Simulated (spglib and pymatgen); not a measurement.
Total pair distribution g(r) of the ideal crystal, all pairs weighted alike, broadened by a Gaussian of σ = 0.08 Å:

(r (Å), g(r)): (2.2, 0.00); (2.3, 0.03); (2.4, 0.46); (2.5, 1.84); (2.6, 2.53); (2.7, 2.77); (2.8, 3.27); (2.9, 2.92); (3.0, 1.89); (3.1, 0.61); (3.2, 0.68); (3.3, 0.76); (3.4, 0.81); (3.5, 0.60); (3.6, 0.48); (3.7, 0.65); (3.8, 0.73); (3.9, 0.58); (4.0, 0.43); (4.1, 0.47); (4.2, 0.87); (4.3, 1.03); (4.4, 0.96); (4.5, 1.23); (4.6, 0.99); (4.7, 0.73); (4.8, 0.85); (4.9, 1.07); (5.0, 1.50); (5.1, 1.53); (5.2, 1.14); (5.3, 1.08); (5.4, 1.28); (5.5, 1.24); (5.6, 0.96); (5.7, 0.87); (5.8, 0.89); (5.9, 1.06); (6.0, 1.23)

Q: Which structure gives this pair distribution?
A) Zr6Co16Ge7, Fm-3m (No. 225), a = b = c = 11.5697 Å, α = β = γ = 90.00°
B) Sc4Ge6Ru7, Im-3m (No. 229), a = b = c = 8.1623 Å, α = β = γ = 90.00°
C) ZrGeRu, Ima2 (No. 46), a = 7.5057 Å, b = 11.6728 Å, c = 6.7821 Å, α = β = γ = 90.00°
D) Zr4Co7Ge6, Im-3m (No. 229), a = b = c = 7.8238 Å, α = β = γ = 90.00°

A: C, ZrGeRu, Ima2 (No. 46), a = 7.5057 Å, b = 11.6728 Å, c = 6.7821 Å, α = β = γ = 90.00°

Other candidates: Zr4Co7Ge6, DFT-relaxed, Materials Project mp-18135; Zr6Co16Ge7, DFT-relaxed, Materials Project mp-672654; Sc4Ge6Ru7, DFT-relaxed, Materials Project mp-1188796.

The structure is the DFT-relaxed one (GGA, GGA+U or r2SCAN) of Materials Project entry mp-637736. Worked out with spglib and pymatgen to 0.01 Å.
